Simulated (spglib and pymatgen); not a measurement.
```
CELL_PARAMETERS angstrom
      3.00012     0.00000     0.00000
      0.00000     5.77609     0.00000
      0.00000     0.00000     5.18332
ATOMIC_POSITIONS crystal
  Mn 0.00000 0.55125 0.50063
  Mn 0.00000 0.44875 0.00063
  Fe 0.50000 0.95032 0.50122
  Fe 0.50000 0.04968 0.00122
  P  0.50000 0.31442 0.30952
  P  0.50000 0.68558 0.80952
  P  0.00000 0.18345 0.68864
  P  0.00000 0.81655 0.18864
```

Question: Convert this structure to an XYZ file.

Answer: 
```xyz
8
Lattice="3.0001 0.0000 0.0000 0.0000 5.7761 0.0000 0.0000 0.0000 5.1833" Properties=species:S:1:pos:R:3 pbc="T T T"
Mn     0.0000     3.1841     2.5949
Mn     0.0000     2.5920     0.0033
Fe     1.5001     5.4891     2.5980
Fe     1.5001     0.2870     0.0063
P      1.5001     1.8161     1.6043
P      1.5001     3.9600     4.1960
P      0.0000     1.0596     3.5694
P      0.0000     4.7165     0.9778
```

Coordinates from mp-1221626 of the Materials Project (computed, not measured). Analysis: spglib and pymatgen, 0.01 Å.
